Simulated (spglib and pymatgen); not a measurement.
Space group I4/m (No. 87); a = b = 10.618 Å, c = 3.818 Å, α = β = γ = 90.00°

```
atom  site  symmetry       x       y       z
----  ----  --------  ------  ------  ------
Nb      8h       m..  0.3120  0.3817  0.0000
Nb      2a     4/m..  0.0000  0.0000  0.0000
As      8h       m..  0.0659  0.2439  0.0000
Pd      8h       m..  0.4038  0.1114  0.0000
```

Question: Generate every atomic position in the conventional cell.

Answer: 26 atoms, in fractional coordinates:

| atom | x | y | z |
|---|---|---|---|
| Nb | 0.1183 | 0.8120 | 0.5000 |
| Nb | 0.1880 | 0.1183 | 0.5000 |
| Nb | 0.3120 | 0.3817 | 0.0000 |
| Nb | 0.3817 | 0.6880 | 0.0000 |
| Nb | 0.6183 | 0.3120 | 0.0000 |
| Nb | 0.6880 | 0.6183 | 0.0000 |
| Nb | 0.8120 | 0.8817 | 0.5000 |
| Nb | 0.8817 | 0.1880 | 0.5000 |
| Nb | 0.0000 | 0.0000 | 0.0000 |
| Nb | 0.5000 | 0.5000 | 0.5000 |
| As | 0.0659 | 0.2439 | 0.0000 |
| As | 0.2439 | 0.9341 | 0.0000 |
| As | 0.2561 | 0.5659 | 0.5000 |
| As | 0.4341 | 0.2561 | 0.5000 |
| As | 0.5659 | 0.7439 | 0.5000 |
| As | 0.7439 | 0.4341 | 0.5000 |
| As | 0.7561 | 0.0659 | 0.0000 |
| As | 0.9341 | 0.7561 | 0.0000 |
| Pd | 0.0962 | 0.3886 | 0.5000 |
| Pd | 0.1114 | 0.5962 | 0.0000 |
| Pd | 0.3886 | 0.9038 | 0.5000 |
| Pd | 0.4038 | 0.1114 | 0.0000 |
| Pd | 0.5962 | 0.8886 | 0.0000 |
| Pd | 0.6114 | 0.0962 | 0.5000 |
| Pd | 0.8886 | 0.4038 | 0.0000 |
| Pd | 0.9038 | 0.6114 | 0.5000 |

Coordinates from mp-7221 of the Materials Project (computed, not measured). (spglib and pymatgen; tolerance 0.01 Å.)
